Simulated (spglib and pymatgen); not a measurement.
Total pair distribution g(r) of the ideal crystal, all pairs weighted alike, broadened by a Gaussian of σ = 0.08 Å:

(r (Å), g(r)): (0.9, 0.00); (1.0, 0.12); (1.1, 1.20); (1.2, 2.67); (1.3, 1.26); (1.4, 0.13); (1.5, 0.00); (1.6, 0.00); (1.7, 0.00); (1.8, 0.00); (1.9, 0.01); (2.0, 0.19); (2.1, 1.45); (2.2, 2.39); (2.3, 0.93); (2.4, 0.39); (2.5, 0.34); (2.6, 0.60); (2.7, 1.14); (2.8, 2.04); (2.9, 1.50); (3.0, 1.13); (3.1, 1.59); (3.2, 1.08); (3.3, 0.84); (3.4, 0.78); (3.5, 1.14); (3.6, 0.91); (3.7, 0.94); (3.8, 1.49); (3.9, 1.85); (4.0, 1.35); (4.1, 1.09); (4.2, 0.90); (4.3, 0.52); (4.4, 0.44); (4.5, 0.48); (4.6, 0.43); (4.7, 0.57); (4.8, 1.03); (4.9, 1.25); (5.0, 0.86); (5.1, 0.80); (5.2, 1.17); (5.3, 1.04); (5.4, 0.84); (5.5, 1.19); (5.6, 1.42); (5.7, 1.13); (5.8, 1.01); (5.9, 1.23); (6.0, 1.53)

Pick the candidate that matches the pair distribution.
(A) InHO2, Pnnm (No. 58), a = 4.5239 Å, b = 5.2806 Å, c = 3.2885 Å, α = β = γ = 90.00°
(B) NiH2O2, P-3m1 (No. 164), a = b = 3.1251 Å, c = 4.4734 Å, α = β = 90.00°, γ = 120.00°
(C) VInO4, Cmcm (No. 63), a = 5.7619 Å, b = 8.5361 Å, c = 6.6498 Å, α = β = γ = 90.00°
(D) In2Ge2O7, C2/m (No. 12), a = 6.7016 Å, b = 8.8365 Å, c = 4.9538 Å, α = γ = 90.00°, β = 102.41°

A, InHO2, Pnnm (No. 58), a = 4.5239 Å, b = 5.2806 Å, c = 3.2885 Å, α = β = γ = 90.00°

Other candidates: NiH2O2, DFT-relaxed, Materials Project mp-27912; In2Ge2O7, DFT-relaxed, Materials Project mp-5280; VInO4, DFT-relaxed, Materials Project mp-22443.

Coordinates from mp-632711 of the Materials Project (computed, not measured). (spglib and pymatgen; tolerance 0.01 Å.)
